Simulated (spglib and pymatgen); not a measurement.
A powder of YbCu9Sn4 is tetragonal.

Simulated powder pattern, Fe Kα, λ = 1.93735 Å (kinematic, ideal powder, no thermal factors, no anomalous dispersion; the 18 strongest lines at most, above 1 %, up to 2θ = 90°):

| 2θ (°) | I/Imax (%) |
|---|---|
| 30.46 | 14 |
| 31.73 | 15 |
| 36.99 | 27 |
| 41.02 | 42 |
| 41.42 | 36 |
| 41.55 | 36 |
| 45.24 | 100 |
| 45.61 | 97 |
| 55.30 | 54 |
| 55.73 | 73 |
| 55.94 | 94 |
| 56.83 | 19 |
| 59.30 | 17 |
| 60.11 | 15 |
| 66.28 | 19 |
| 69.39 | 18 |
| 81.34 | 14 |
| 81.69 | 15 |

Question: What lattice and cell parameters give these lines?

Answer: Centring I, a = 8.6364 Å, b = 8.6364 Å, c = 12.4033 Å, α = 90.00°, β = 90.00°, γ = 90.00°. Lines: 30.46° (211), 31.73° (202), 36.99° (220), 41.02° (114), 41.42° (222), 41.55° (310), 45.24° (204), 45.61° (312), 55.30° (215), 55.73° (323), 55.94° (411), 56.83° (330), 59.30° (116), 60.11° (332), 66.28° (404), 69.39° (334), 81.34° (514), 81.69° (530). The structure behind the pattern has space group I4/mcm (No. 140); the lines alone need not fix it.

Coordinates from mp-569691 of the Materials Project (computed, not measured). Worked out with spglib and pymatgen to 0.01 Å.
